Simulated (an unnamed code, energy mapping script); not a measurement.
# CrTe2 in the CdI2 structure: J from the energies of magnetic orders

How strongly do the moments of CrTe2 in the CdI2 structure couple under PBEsol+U (4.38 eV)? The plan is to run several orders and fit a Heisenberg model.

Main program and level: unnamed code; PBEsol with U = 4.38 eV on Cr d, ortho-atomic projectors; plane waves, U on orthogonalised atomic orbitals unless named otherwise, collinear spin, no spin–orbit coupling.

### Step 1. The structure

Symmetry: P-3m1, No. 164, trigonal system. Conventional cell: a = 3.806 Å, b = 3.806 Å, c = 5.759 Å, α = 90.00°, β = 90.00°, γ = 120.00°. Nearest to Cr lie 6 Te at 2.68 Å. Nearest to Te lie 3 Cr at 2.68 Å. CdI2 prototype, lattice guessed from radii. Farther neighbours and most contacts between anions are not listed.

Coordinates:

```cif
data_structure
_symmetry_space_group_name_H-M 'P-3m1'
_symmetry_Int_Tables_number 164
_cell_length_a 3.8057
_cell_length_b 3.8057
_cell_length_c 5.7592
_cell_angle_alpha 90.000
_cell_angle_beta 90.000
_cell_angle_gamma 120.000
_cell_volume 72.24
loop_
_atom_site_label
_atom_site_type_symbol
_atom_site_symmetry_multiplicity
_atom_site_Wyckoff_symbol
_atom_site_fract_x
_atom_site_fract_y
_atom_site_fract_z
_atom_site_occupancy
Cr1 Cr 1 a 0.00000 0.00000 0.00000 1
Te1 Te 2 d 0.33333 0.66667 0.26791 1
```

This cell was built for the study (CdI2 prototype, lattice guessed from radii), not taken from an experiment; the compound need not form in this structure.

The cell was relaxed beforehand in the unnamed code under PBEsol with U = 3.5 eV on Cr d, ortho-atomic projectors, D3(BJ) dispersion, from parallel moments.

The U corrects the self-interaction that lets semilocal functionals spread d and f electrons too far. Its value here is typed, not computed.

### Step 2. Seed run in the crystal's own cell

A corrected shell can settle in several orbital fillings. One parallel run, with an occupation width a fifth wider than the orders use, therefore is to supply the occupation matrices. All orders start from them.

input.yaml reads:

```yaml
crystal:
  lattice:
    - [3.805747148, 2.7944e-05, 0.0]
    - [-1.902897774, 3.295859738, 0.0]
    - [0.0, 0.0, 5.759241723]
  atoms:
    - { symbol: Cr, position: [0.0, 0.0, 0.0], spin: 3.0 }
    - { symbol: Te, position: [0.333333333, 0.666666667, 0.267907502] }
    - { symbol: Te, position: [0.666666667, 0.333333333, 0.732092498] }
magnetization:
  spin_polarized: true
kpoints:
  mp_grid: { grid: [10, 10, 6] }
hamiltonian:
  xc: pbesol
  hubbard:
    sites: [{ species: Cr, l: d, u_eff: 4.38 }]
    projectors: ortho-atomic
scf:
  occupations: { method: fermi_dirac, width: 0.06 }
output:
  eigenvalues: true
```

On the command line:

```console
$ dft run input.yaml --threads 4 --pin off --max-ram 8192MiB --backend cpu --events-out ev --progress --plain --runs-dir out
```

Numbers of over 12 decimals in the logs are rounded to 6 here.

Output:

```text
Engine: dft, aarch64-unknown-linux-gnu
Pseudopotentials: kind: paw
Pseudopotential: Cr, paw, valence charge 14, recommended cutoff 420 eV (normal), Cr.paw
Pseudopotential: Te, paw, valence charge 16, recommended cutoff 420 eV (normal), Te.paw
Functional definition: PBEsol
  exchange = pbesol_x
  correlation = pbesol_c
Crystal: 3 atoms, lattice volume = 72.240 Å³
Basis set: ecut = 420 eV, 1423 PW (Γ)
Bands: 30, of which v1, the nominal top of the filled ones, is band 23 counted from 1 (22 counted from 0)
Symmetry: 12 space group operations
Space group: P-3m1 (ITA 164), of the structure as read, at distance tolerance 4.2e-5 Å
Magnetic group: BNS 164.85 (UNI 1315), of the structure as read, at distance tolerance 4.2e-5 Å
k-points: 72 of 600
Non-local potential: Cr, projectors of the file, l = 0: 3, l = 1: 2, l = 2: 3, l = 3: 1
Non-local potential: Te, projectors of the file, l = 0: 2, l = 1: 2, l = 2: 2, l = 3: 2
PAW form: soft (Blöchl's): semilocal exchange-correlation on the pseudo side does not see the compensation charge
PAW frozen core: Cr, regenerated for the run's functional, and the local potential with it (the file was generated under x = pbe(κ = 0.804, μ = 0.219515), c = pbe(β = 0.066725))
PAW frozen core: Te, regenerated for the run's functional, and the local potential with it (the file was generated under x = pbe(κ = 0.804, μ = 0.219515), c = pbe(β = 0.066725))
PAW one-centre angular grid: Cr, 590 points (default); XC on 64 Gauss nodes
PAW one-centre angular grid: Te, 590 points (default); XC on 64 Gauss nodes
Initial density: superposition of atomic densities (chi_scale 0.1, normalization cell)
Starting moments: Σ|m| = 3 μB on 1 of 3 sites
Initial wavefunctions: pseudopotential atomic-orbital guess
Functional: x = pbesol(κ = 0.804, μ = 0.123457), c = pbesol(β = 0.046)
SCF iter   1: F=—  HF=-17150.052749 eV  |F-HF|=—  |Δ(HF+E_count)|=         —  Δρ=5.92e-2 (↑5.92e-2 ↓3.38e-2)  dr2=6.07e0  dr2_m=3.34e-1  M=2.529 μB ∫|m|=3.683 μB  β_m=1.00  ethr=3.10e-3  ⟨swp⟩=6.2  Hψ=18133  notcnv=0
preconditioner: auto → Kerker (q_TF=auto, 2.531 Å⁻¹)  [metal: Δε(μ)=0.006 eV  Ē_g=8.945 eV  σ=0.060 eV  W_gap=0.03  n_scr=22 (ndim 8)  ℏωp=18.5 eV  f_vac=0.000  D(μ)=2.11/eV (n_scr^D=22)]
spin=Collinear: Kerker preconditioning applied to the charge; magnetization (m = ρ↑ − ρ↓) channel mixes plain (no charge-response kernel on spin).
SCF iter   2: F=—  HF=-17149.864939 eV  |F-HF|=—  |Δ(HF+E_count)|=   1.88e-1  Δρ=2.59e-2 (↑2.19e-2 ↓2.59e-2)  dr2=3.32e-1  dr2_m=3.21e-1  M=2.880 μB ∫|m|=4.311 μB  β_m=1.00  ethr=3.10e-3  ⟨swp⟩=3.0  Hψ=10075  notcnv=0  defer=193
[...]
SCF iter   9: F=—  HF=-17150.007547 eV  |F-HF|=—  |Δ(HF+E_count)|=   4.31e-6  Δρ=2.41e-4 (↑2.41e-4 ↓9.59e-5)  dr2=1.19e-4  dr2_m=4.24e-6  M=2.932 μB ∫|m|=4.519 μB  β_m=0.95  ethr=2.88e-7  ⟨swp⟩=2.3  Hψ=6125  notcnv=0  defer=191
[...]
SCF 1 converged in 12 iterations: F = -17150.007537 eV  dr2 = 5.03e-8
[...]
Symmetry: 4 space group operations
k-points: 172 of 600
[...]
Starting moments: Σ|m| = 3 μB on 1 of 3 sites; this step starts from the density that it was given
[...]
spin=Collinear: Kerker preconditioning applied to the charge; magnetization (m = ρ↑ − ρ↓) channel mixes plain (no charge-response kernel on spin).
[...]
SCF 2 converged in 5 iterations: F = -17150.007537 eV  dr2 = 9.18e-9
[...]
spin=Collinear: Kerker preconditioning applied to the charge; magnetization (m = ρ↑ − ρ↓) channel mixes plain (no charge-response kernel on spin).
[...]
SCF 3 converged in 7 iterations: F = -17150.007537 eV  dr2 = 1.10e-8
an SCF from another whole filling of 1 corrected shell (1 electron), with 8 of the crystal's symmetry operations given up (172 k-points in place of 72), reached no lower state that the run goes on to. This is no proof of a minimum. Whole fillings of corrected shells: 2 of 2 tried, 0 with no close
SCF converged after 12 iterations
Magnetization: 2.9312 μB (24.4656 up, 21.5344 down)
Absolute magnetization: 4.5225 μB (∫|ρ↑−ρ↓|, with the PAW one-centre terms)
Spin contamination: 0.5898 ħ² per cell (⟨S²⟩ above its minimum at these occupations)
Per-site moments (μB) at R_I (Å): [(3.414491, 1.107513), (-0.240634, 1.107513), (-0.240634, 1.107513)]
Free energy (F): -17150.007537 eV
Harris-Foulkes:  -17150.007537 eV  (|F-HF|=1.38e-9)
Internal energy: -17149.990958 eV  (E = F + TS)
E sigma→0 (E₀):  -17149.999248 eV
Entropy (-TS):   -0.016579 eV (-5.526 meV/atom)
Fermi energy:    11.235910 eV
--- Per-component energies (eV) ---
  E_band       = -683.327295
  E_kinetic    = 707.564359
  E_local      = -3984.424502  (includes V_loc(G=0)·N_el)
  E_nonlocal   = -528.947695
  E_hartree    = 2261.001989
  E_xc         = -385.542979
  E_vxc        = -386.139510  (∫ρ·V_xc dr)
  E_hubbard    = 2.095623  (on-site DFT+U / exact-exchange correction)
  E_vhub       = -6.730368  (the Hubbard potential's part of the band-sum identity)
  E_paw        = -10341.804152  (= ΣΔE_a)
  E_vpaw       = -1006.656487  (= ΣTr[D̂ρ^β])
  E_aug_tail   = -0.000009  (compensation charges beyond the density's cutoff)
  E_ewald      = -4880.843222
  E_core_change = 0.909630  (= ΣΔE_core)
  E_smearing   = -0.016579  (= −TS)
  E_closure    = 0.000000  (closes the sum)
  Σ components = -17150.007537   (vs F -17150.007537, Δ=0.00e0)
--- Band table (eV; the first three rows and the last of 144) ---
  k-point 0 ↑: bands = [... 19 lower, 8.5787, 8.5787, 8.7571, 12.4831, 12.4831, 13.3085, 13.3085, 13.4408, ... 3 higher]
  k-point 1 ↑: bands = [... 19 lower, 8.5773, 8.5773, 8.7938, 12.2738, 12.2738, 12.7712, 13.5693, 13.5693, ... 3 higher]
  k-point 2 ↑: bands = [... 19 lower, 8.5750, 8.5750, 8.9495, 11.4724, 11.9989, 11.9989, 13.9631, 13.9631, ... 3 higher]
  k-point 71 ↓: bands = [... 19 lower, 7.9434, 10.8643, 10.9961, 15.1727, 15.3637, 15.6497, 15.7633, 16.1438, ... 3 higher]
Occupation matrices written to <dir>
```

Run time: 1.7 min. Hardware: 4 threads of Arm Neoverse V2, shared host; peak memory 1.9 GiB; 6.6 min of CPU time.

Numbers from this step:

- final state: ferromagnetic
- electrons in the corrected shells: 4.987 e
- largest moment: 3.414 μB

### Step 3. Parallel start in cell A (6 atoms)

The parallel order is the zero of energy for this cell and mesh.

input.yaml reads:

```yaml
crystal:
  lattice:
    - [-3.805747148, -2.7944e-05, 0.0]
    - [0.0, 0.0, -5.759241723]
    - [4.84e-05, -6.59174742, 0.0]
  atoms:
    - { symbol: Cr, position: [0.5, 0.0, 0.5], spin: 3.0 }
    - { symbol: Cr, position: [0.0, 0.0, 0.0], spin: 3.0 }
    - { symbol: Te, position: [0.500000001, 0.732092498, 0.166666666] }
    - { symbol: Te, position: [0.0, 0.732092498, 0.666666666] }
    - { symbol: Te, position: [0.0, 0.267907502, 0.333333334] }
    - { symbol: Te, position: [0.499999999, 0.267907502, 0.833333334] }
magnetization:
  spin_polarized: true
kpoints:
  mp_grid: { grid: [8, 6, 5] }
hamiltonian:
  xc: pbesol
  hubbard:
    sites:
      - { species: Cr, l: d, u_eff: 4.38 }
      - { site: 0, l: d, u_eff: 4.38, starting_ns: [{ spin: up, occupation_matrix: cr1_major }, { spin: down, occupation_matrix: cr1_minor }] }
      - { site: 1, l: d, u_eff: 4.38, starting_ns: [{ spin: up, occupation_matrix: cr1_major }, { spin: down, occupation_matrix: cr1_minor }] }
    projectors: ortho-atomic
    occupation_matrices:
      cr1_major:
        matrix:
          - [0.978, 0.0, 0.0, 0.0, 0.0]
          - [0.0, 0.796, 0.0, 0.0, -0.117]
          - [0.0, 0.0, 0.796, -0.117, 0.0]
          - [0.0, 0.0, -0.117, 0.907, 0.0]
          - [0.0, -0.117, 0.0, 0.0, 0.907]
      cr1_minor:
        matrix:
          - [0.05, 0.0, 0.0, 0.0, 0.0]
          - [0.0, 0.169, 0.0, 0.0, 0.08]
          - [0.0, 0.0, 0.169, 0.08, 0.0]
          - [0.0, 0.0, 0.08, 0.108, 0.0]
          - [0.0, 0.08, 0.0, 0.0, 0.108]
scf:
  occupations: { method: fermi_dirac, width: 0.05 }
output:
  eigenvalues: true
```

Output:

```text
Warning: crystal.symmetry: narrowed to the stabiliser of the occupation matrices — unitary ops 8 → 4; lowered by the specified shells (site 0, l: d), (site 1, l: d); largest admitted image defect 4.4e-16, smallest excluded 5.2e-6 — at a rounding scale rather than a splitting's, so precision (not physics) most likely lowered the group: (i) a fixed point transcribed at too few decimals — re-emit the block at full precision (to 7 decimals or more, rounded to nearest) from a symmetrised source (a converged report's `n_mat` / `n_mat_spinor`) (of a frozen-density pass: in the run whose state it reads); [rest of the remark cut]
[...]
Crystal: 6 atoms, lattice volume = 144.479 Å³
Basis set: ecut = 420 eV, 2829 PW (Γ)
Bands: 59, of which v1, the nominal top of the filled ones, is band 46 counted from 1 (45 counted from 0)
Symmetry: 4 space group operations
k-points: 122 of 240
[...]
Starting moments: Σ|m| = 6 μB on 2 of 6 sites
[...]
SCF iter   1: F=—  HF=-34300.725066 eV  |F-HF|=—  |Δ(HF+E_count)|=         —  Δρ=5.40e-2 (↑5.40e-2 ↓3.40e-2)  dr2=1.04e1  dr2_m=5.83e-1  M=5.521 μB ∫|m|=7.433 μB  β_m=1.00  ethr=3.10e-3  ⟨swp⟩=7.1  Hψ=55220  notcnv=0  defer=19
[...]
SCF iter  12: F=-34300.009391 eV  HF=-34300.009391 eV  |F-HF|=2.98e-9  |Δ(HF+E_count)|=   5.26e-8  Δρ=4.05e-6 (↑4.05e-6 ↓2.92e-6)  dr2=9.36e-8  dr2_m=4.23e-9  M=5.828 μB ∫|m|=9.042 μB  ethr=1.09e-10  ⟨swp⟩=8.9  Hψ=50140  notcnv=0
SCF 1 converged in 12 iterations: F = -34300.009391 eV  dr2 = 9.36e-8
[...]
SCF converged after 12 iterations
Magnetization: 5.8282 μB (48.9141 up, 43.0859 down)
Absolute magnetization: 9.0519 μB (∫|ρ↑−ρ↓|, with the PAW one-centre terms)
[...]
Per-site moments (μB) at R_I (Å): [(3.409113, 1.107513), (3.409113, 1.107513), (-0.243742, 1.107513), (-0.243742, 1.107513), (-0.243742, 1.107513), (-0.243742, 1.107513)]
Free energy (F): -34300.009391 eV
[...]
Internal energy: -34299.988132 eV  (E = F + TS)
E sigma→0 (E₀):  -34299.998761 eV
Entropy (-TS):   -0.021260 eV (-3.543 meV/atom)
Fermi energy:    11.241478 eV
[...]
--- Specified on-site occupations, and those of the state reported ---
  electrons in the specified blocks: 9.9760 specified, 9.9757 found
  site 0 (l=d) ↓: largest change of an orbital's occupation 0.0018; electrons 0.6040 specified, 0.6073 found; spectral distance 0.0022
[...]
site 0 (l=d) ↑: largest change of an orbital's occupation 0.0017; electrons 4.3840 specified, 4.3805 found; spectral distance 0.0018
[...]
--- Band table (eV; the first three rows and the last of 244) ---
  k-point 0 ↑: bands = [... 42 lower, 8.7264, 8.7561, 8.8141, 9.6401, 9.6686, 12.0951, 12.4855, 12.4872, ... 9 higher]
  k-point 1 ↑: bands = [... 42 lower, 8.5707, 8.7252, 9.0027, 9.9570, 9.9865, 11.5191, 12.0462, 12.4202, ... 9 higher]
  k-point 2 ↑: bands = [... 42 lower, 8.4687, 8.6150, 9.3537, 10.1326, 10.5786, 10.6555, 11.3075, 11.5850, ... 9 higher]
  k-point 121 ↓: bands = [... 42 lower, 10.9990, 10.9990, 14.2317, 14.2317, 15.1096, 15.1096, 15.5871, 15.5871, ... 9 higher]
Occupation matrices written to <dir>
```

Run time: 41 s. Hardware: 4 threads; peak memory 1.7 GiB; 2.6 min of CPU time.

Spin moment in the sphere by atom:

| atom | spin moment in the sphere (μB) |
| --- | --- |
| Cr1 | 3.41 |
| Cr2 | 3.41 |
| Te3 | -0.24 |
| Te4 | -0.24 |
| Te5 | -0.24 |
| Te6 | -0.24 |

The run ends ferromagnetic.

### Step 4. Compensated +− start in cell A (6 atoms)

This order reverses 4 of the 6 neighbours at 3.81 Å, 0 of the 2 neighbours at 5.76 Å and 4 of the 6 neighbours at 6.59 Å, counted for an average magnetic atom.

Changes to input.yaml since step 3:

```diff
@@ -7,3 +7,3 @@
     - { symbol: Cr, position: [0.5, 0.0, 0.5], spin: 3.0 }
-    - { symbol: Cr, position: [0.0, 0.0, 0.0], spin: 3.0 }
+    - { symbol: Cr, position: [0.0, 0.0, 0.0], spin: -3.0 }
     - { symbol: Te, position: [0.500000001, 0.732092498, 0.166666666] }
@@ -22,3 +22,3 @@
       - { site: 0, l: d, u_eff: 4.38, starting_ns: [{ spin: up, occupation_matrix: cr1_major }, { spin: down, occupation_matrix: cr1_minor }] }
-      - { site: 1, l: d, u_eff: 4.38, starting_ns: [{ spin: up, occupation_matrix: cr1_major }, { spin: down, occupation_matrix: cr1_minor }] }
+      - { site: 1, l: d, u_eff: 4.38, starting_ns: [{ spin: up, occupation_matrix: cr1_minor }, { spin: down, occupation_matrix: cr1_major }] }
     projectors: ortho-atomic
```

Output:

```text
[...]
Crystal: 6 atoms, lattice volume = 144.479 Å³
Basis set: ecut = 420 eV, 2829 PW (Γ)
Bands: 59, of which v1, the nominal top of the filled ones, is band 46 counted from 1 (45 counted from 0)
Symmetry: 2 space group operations
k-points: 122 of 240
[...]
Starting moments: Σ|m| = 6 μB on 2 of 6 sites
[...]
the translation (0.5, 0, 0.5) carries every atom to within crystal.symmetry.tolerance of an atom of its element with the starting moment reversed, but both spin channels are solved: the dense FFT box has an odd point count along it
SCF iter   1: F=—  HF=-34300.728093 eV  |F-HF|=—  |Δ(HF+E_count)|=         —  Δρ=4.55e-2 (↑4.55e-2 ↓4.55e-2)  dr2=1.09e1  dr2_m=5.53e-1  M=-0.000 μB ∫|m|=7.084 μB  β_m=1.00  ethr=3.10e-3  ⟨swp⟩=6.1  Hψ=54001  notcnv=0  defer=178
[...]
SCF iter  14: F=-34299.966120 eV  HF=-34299.966120 eV  |F-HF|=9.46e-10  |Δ(HF+E_count)|=   1.07e-8  Δρ=1.60e-6 (↑1.18e-6 ↓1.60e-6)  dr2=9.62e-9  dr2_m=1.32e-9  M=-0.000 μB ∫|m|=8.519 μB  ethr=1.09e-10  ⟨swp⟩=10.0  Hψ=46309  notcnv=0
SCF 1 converged in 14 iterations: F = -34299.966120 eV  dr2 = 9.62e-9
[...]
SCF converged after 14 iterations
Magnetization: -0.0000 μB (46.0000 up, 46.0000 down)
Absolute magnetization: 8.5404 μB (∫|ρ↑−ρ↓|, with the PAW one-centre terms)
[...]
Per-site moments (μB) at R_I (Å): [(3.459706, 1.107513), (-3.459705, 1.107513), (0.069868, 1.107513), (-0.069868, 1.107513), (-0.069868, 1.107513), (0.069868, 1.107513)]
Free energy (F): -34299.966120 eV
[...]
Internal energy: -34299.942496 eV  (E = F + TS)
E sigma→0 (E₀):  -34299.954308 eV
Entropy (-TS):   -0.023624 eV (-3.937 meV/atom)
Fermi energy:    11.323155 eV
[...]
--- Specified on-site occupations, and those of the state reported ---
  electrons in the specified blocks: 9.9760 specified, 9.9457 found
[...]
--- Band table (eV; the first three rows and the last of 244) ---
  k-point 0 ↑: bands = [... 42 lower, 10.0072, 10.8503, 12.3821, 12.3875, 12.6308, 13.1794, 13.3199, 14.2896, ... 9 higher]
  k-point 1 ↑: bands = [... 42 lower, 10.1999, 10.8428, 11.4464, 11.9752, 12.4957, 13.3070, 13.4897, 14.3158, ... 9 higher]
  k-point 2 ↑: bands = [... 42 lower, 9.8810, 10.8622, 10.9369, 11.4570, 11.8740, 13.4200, 13.7873, 14.3493, ... 9 higher]
  k-point 121 ↓: bands = [... 42 lower, 10.1173, 10.4291, 10.4560, 10.8910, 11.0501, 12.6754, 12.8934, 14.9148, ... 9 higher]
Occupation matrices written to <dir>
```

Elapsed: 43 s, on 4 threads; peak memory 1.8 GiB; 2.8 min of CPU time.

Spin moment in the sphere by atom:

| atom | spin moment in the sphere (μB) |
| --- | --- |
| Cr1 | 3.46 |
| Cr2 | -3.46 |
| Te3 | 0.07 |
| Te4 | -0.07 |
| Te5 | -0.07 |
| Te6 | 0.07 |

The run ends antiferromagnetic, 22.23 meV a magnetic atom above the parallel order of its cell (energies taken at zero occupation width, not the printed F).

### Step 5. Order 3: parallel, cell B of 6 atoms

A new cell needs its own zero of energy.

This run holds the same structure in another cell (b 5.759 → 3.806 Å, c 6.592 → 11.518 Å, γ 90.0 → 120.0°).

input.yaml reads:

```yaml
crystal:
  lattice:
    - [3.805747148, 2.7944e-05, 0.0]
    - [-1.902897774, 3.295859738, 0.0]
    - [0.0, 0.0, 11.518483446]
  atoms:
    - { symbol: Cr, position: [0.0, 0.0, 0.0], spin: 3.0 }
    - { symbol: Cr, position: [0.0, 0.0, 0.5], spin: 3.0 }
    - { symbol: Te, position: [0.333333333, 0.666666667, 0.133953751] }
    - { symbol: Te, position: [0.333333333, 0.666666667, 0.633953751] }
    - { symbol: Te, position: [0.666666667, 0.333333333, 0.366046249] }
    - { symbol: Te, position: [0.666666667, 0.333333333, 0.866046249] }
magnetization:
  spin_polarized: true
kpoints:
  mp_grid: { grid: [10, 10, 3] }
hamiltonian:
  xc: pbesol
  hubbard:
    sites:
      - { species: Cr, l: d, u_eff: 4.38 }
      - { site: 0, l: d, u_eff: 4.38, starting_ns: [{ spin: up, occupation_matrix: cr1_major }, { spin: down, occupation_matrix: cr1_minor }] }
      - { site: 1, l: d, u_eff: 4.38, starting_ns: [{ spin: up, occupation_matrix: cr1_major }, { spin: down, occupation_matrix: cr1_minor }] }
    projectors: ortho-atomic
    occupation_matrices:
      cr1_major:
        matrix:
          - [0.978, 0.0, 0.0, 0.0, 0.0]
          - [0.0, 0.796, 0.0, 0.0, -0.117]
          - [0.0, 0.0, 0.796, -0.117, 0.0]
          - [0.0, 0.0, -0.117, 0.907, 0.0]
          - [0.0, -0.117, 0.0, 0.0, 0.907]
      cr1_minor:
        matrix:
          - [0.05, 0.0, 0.0, 0.0, 0.0]
          - [0.0, 0.169, 0.0, 0.0, 0.08]
          - [0.0, 0.0, 0.169, 0.08, 0.0]
          - [0.0, 0.0, 0.08, 0.108, 0.0]
          - [0.0, 0.08, 0.0, 0.0, 0.108]
scf:
  occupations: { method: fermi_dirac, width: 0.05 }
output:
  eigenvalues: true
```

Output:

```text
[...]
Crystal: 6 atoms, lattice volume = 144.479 Å³
Basis set: ecut = 420 eV, 2811 PW (Γ)
Bands: 59, of which v1, the nominal top of the filled ones, is band 46 counted from 1 (45 counted from 0)
Symmetry: 12 space group operations
k-points: 52 of 300
[...]
Starting moments: Σ|m| = 6 μB on 2 of 6 sites
[...]
k-point 1 ↑: bands = [... 42 lower, 8.7943, 8.9502, 11.4734, 11.9999, 11.9999, 12.2749, 12.2749, 12.7723, ... 9 higher]
  k-point 2 ↑: bands = [... 42 lower, 8.7267, 9.5802, 10.1637, 11.5184, 11.8435, 11.9760, 12.0436, 12.5748, ... 9 higher]
  k-point 51 ↓: bands = [... 42 lower, 10.3826, 10.7484, 14.8880, 15.0794, 15.1033, 15.2494, 15.4037, 15.5788, ... 9 higher]
Occupation matrices written to <dir>
[key lines of the parts left out:]
SCF converged after 12 iterations
Magnetization: 5.8478 μB (48.9239 up, 43.0761 down)
Free energy (F): -34300.010030 eV
Fermi energy:    11.231807 eV
```

It took 15 s on 4 threads; peak memory 1 GiB; 57 s of CPU time.

The run ends ferromagnetic. For each magnetic atom its energy differs from the parallel run of the first cell by 0.08 meV, an error that one common reference would have brought in.

(Continued in part 2 of 2.)

[Logs and program files are shortened in this print: banners, set-up blocks, solver, clock and traceback lines can be left out without a mark of their own.]

[Logs are printed without paths, hosts, clocks, repeated set-up lines and the standing remarks that a program may print on its own settings, such as how far it seeks lower states.]

[Hosts, paths, dates, database ids (printed as entryN), source tags and the programs' standing remarks are cut or masked in the printed files.]

[Where a cell is said to come from a database of computed structures, the database is the Materials Project.]
